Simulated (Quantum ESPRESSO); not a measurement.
```
GaKRb2F6
1.0
    0.00000     4.42234     4.29098
    4.42234     0.00000     4.29098
    4.42234     4.42234     0.00000
K Rb Ga F
1 2 1 6
Cartesian
  4.42234   4.42234   4.29098
  6.63350   6.63350   6.43647
  2.21117   2.21117   2.14549
  0.00000   0.00000   0.00000
  4.42234   6.92009   4.29098
  4.42234   1.92458   4.29098
  1.92458   4.42234   4.29098
  6.92009   4.42234   4.29098
  4.42234   4.42234   6.69402
  4.42234   4.42234   1.88794
```
The cell was made here from a computed Materials Project entry: strained by -2 % along the cube axis and by +1 % across it, atoms relaxed (PBE without dispersion, pw.x of a modified build of Quantum ESPRESSO, symmetry kept). The parent is KRb2GaF6 in Fm-3m; whether this form has been observed was not checked. Stability against distortions was not tested.

A lattice sum over point charges, one formal value an element (K +1, Rb +1, Ga +3, F -1), with no Sternheimer factor, costs far less than a self-consistent run. Taken along the main axis of each site's self-consistent tensor, it gives:

```tsv
site	V along that axis, point charges (a.u.)
K (atom 1)	-0.004
Ga (atom 4)	-0.005
F1 (atoms 5, 6, 7, 8)	0.104
F2 (atoms 9, 10)	0.116
```

Problem. How do the values of the PAW reconstruction of the field gradient on a scalar-relativistic PBE ground state (Quantum ESPRESSO, JTH datasets) compare?

Solution. 
```csv
site,"Vzz, PAW (a.u.)",PAW over point charges
K,-0.139,32
Ga,-0.184,35
F1,0.820,7.9
F2,0.836,7.2
```
  Cores are frozen. Against all-electron runs on small test molecules, this scheme's |Vzz| missed by +10 % on K, −8 % on Ga, −6 to +4 % (−29 % in KF) on F.
